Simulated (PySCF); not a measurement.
Calculation: PBE0-D4/def2-TZVP run with PySCF. All species are isolated molecules in the gas phase. One relaxed conformer stands for a flexible species; it need not be the lowest. Delta-SCF ions had no search for a lower state. 

Reference species (SMILES): `NC(O)=C=O` (neutral, multiplicity 1).

```yaml
vertical ionisation energy (Delta-SCF): 8.56 eV
HOMO–LUMO gap: 5.16 eV
```

Changed species: `O=CNC=O` (O–C–N–C torsion 0°, C–N–C–O torsion 0°).

Q: What does the change do to the vertical ionisation energy (Delta-SCF) and HOMO–LUMO gap?

A: the vertical ionisation energy (Delta-SCF) rises by 1.41 eV, to 9.97 eV; the HOMO–LUMO gap rises by 1.23 eV, to 6.39 eV.
